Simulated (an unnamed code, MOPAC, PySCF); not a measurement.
Quantity: isomer energy relative to the lowest isomer of its set, in kcal/mol, for 18 gas-phase cases. Each level is set beside frozen-core CCSD(T)/cc-pVTZ (unnamed code) at the same geometry; that level has limits of its own, so these are differences and not errors against nature. The cases were drawn at random from main-group species without core potentials whose T1 diagnostic is under 0.02 (0.04 for open shells) and whose DFT solution showed no instability where it was tested. HF, MP2 and DFT values come from PySCF or the unnamed code, semi-empirical ones (differences of heats of formation) from MOPAC.

```tsv
case	reference level	PBE-D3(BJ)/def2-TZVP
`C1CC12CC2` against `C=C/C=C/C` (C–C–C–C torsion 180°)	24.9	20.8
`NC(O)=C=O` against `O=CNC=O` (O–C–N–C torsion 0°, C–N–C–O torsion 0°)	39.4	36.8
`C=NC(=O)O` (C–N–C–O torsion 65°, O–C–O–H torsion 0°) against `O=CNC=O` (O–C–N–C torsion 0°, C–N–C–O torsion 0°)	4.70	7.97
`C/C=C/N` against `C/C=C\N`	0.15	0.36
`C=C1CC1` against `C=CC=C` (C–C–C–C torsion 180°)	19.8	16.0
`O[SiH2][SiH]([SiH3])[SiH3]` (H–O–Si–Si torsion 180°, O–Si–Si–Si torsion 59°) against `[SiH3]O[SiH2][SiH2][SiH3]` (Si–O–Si–Si torsion -27°, O–Si–Si–Si torsion -179°)	19.8	16.1
`[C-]#[N+]C=O` against `N#CC=O`	13.0	13.1
`O[SiH2][SiH]=[SiH2]` (H–O–Si–Si torsion 169°, O–Si–Si–Si torsion -23°) against `O1[SiH2][SiH2][SiH2]1`	44.7	44.0
`O[Si@@]1([SiH3])O[SiH2]1` (H–O–Si–Si torsion 178°) against `O1[SiH2]O[SiH2][SiH2]1`	60.6	52.5
`[SiH3]/C=[SiH]\[SiH3]` against `C1[SiH2][SiH2][SiH2]1`	26.5	29.0
`OC1=CB1` (H–O–C–C torsion 180°) against `C=CB=O`	62.0	56.0
`OCO[SiH3]` (H–O–C–O torsion -66°, O–C–O–Si torsion -57°) against `C[SiH](O)O` (O–Si–O–H torsion 118°, O–Si–O–H torsion -51°)	60.4	58.4
`C=CNC` (C–C–N–C torsion 152°) against `C/C=C\N`	7.89	7.71
`C=C=[SiH2]` against `C#C[SiH3]`	21.9	14.9
`C=C1C[C@@H]1C` against `C=C/C=C/C` (C–C–C–C torsion 180°)	20.5	18.0
`OC(O)[SiH3]` (H–O–C–Si torsion 176°, Si–C–O–H torsion 58°) against `C[SiH](O)O` (O–Si–O–H torsion 118°, O–Si–O–H torsion -51°)	86.8	82.1
`[SiH3]C1=CCC1` against `C#CC[SiH2]C`	5.67	2.50
`C1=C[SiH2]1` against `C#C[SiH3]`	9.35	3.00
```

| level | cases | mean signed difference | mean absolute difference | largest |
|---|---|---|---|---|
| B3LYP-D3(BJ)/def2-TZVP | 10 | +0.67 | 1.56 | +3.25 |
| PBE-D3(BJ)/def2-TZVP | 18 | -2.72 | 3.40 | -8.18 |
| PBE0-D4/def2-TZVP | 4 | +0.19 | 0.96 | +2.16 |
| ωB97X-D3(BJ)/def2-TZVP | 4 | +2.01 | 2.03 | +5.41 |
| frozen-core MP2/cc-pVTZ | 18 | +0.84 | 1.86 | -4.59 |
| B3LYP/3-21G | 13 | +3.59 | 5.75 | +12.9 |
| B3LYP/6-311+G** | 13 | -0.49 | 2.03 | -5.57 |
| B3LYP/6-31G* | 13 | +0.03 | 2.64 | +6.42 |
| B3LYP/LANL2DZ | 6 | -5.40 | 7.55 | -17.3 |
| BP86/6-31G* | 13 | -2.80 | 4.40 | -9.34 |
| M06-2X/6-31G* | 13 | -1.50 | 4.62 | -9.70 |
| PBE/6-31G* | 13 | -3.76 | 5.56 | -9.96 |
| SVWN5/6-31G* | 13 | -5.95 | 7.52 | -14.1 |
| frozen-core MP2/6-31G* | 13 | +1.16 | 3.88 | +9.34 |
| HF/3-21G | 13 | +7.04 | 9.18 | +18.2 |
| HF/6-31G* | 13 | +3.67 | 4.92 | +12.2 |
| HF/STO-3G | 13 | +2.47 | 15.2 | +36.2 |
| HF/cc-pVTZ | 18 | +2.31 | 3.95 | +10.4 |
| AM1 | 13 | +1.81 | 8.43 | +25.7 |
| PM3 | 13 | +1.39 | 5.74 | +13.4 |
| PM6 | 13 | -2.83 | 7.70 | -14.4 |
| PM7 | 13 | -6.06 | 8.63 | -23.5 |

PBE-D3(BJ)/def2-TZVP lies farthest off for `O[Si@@]1([SiH3])O[SiH2]1` (H–O–Si–Si torsion 178°) against `O1[SiH2]O[SiH2][SiH2]1` (-8.18 kcal/mol); `C=C=[SiH2]` against `C#C[SiH3]` (-7.04 kcal/mol); `C1=C[SiH2]1` against `C#C[SiH3]` (-6.35 kcal/mol). It lies closest for `[C-]#[N+]C=O` against `N#CC=O` (+0.11 kcal/mol); `C=CNC` (C–C–N–C torsion 152°) against `C/C=C\N` (-0.18 kcal/mol); `C/C=C/N` against `C/C=C\N` (+0.21 kcal/mol).
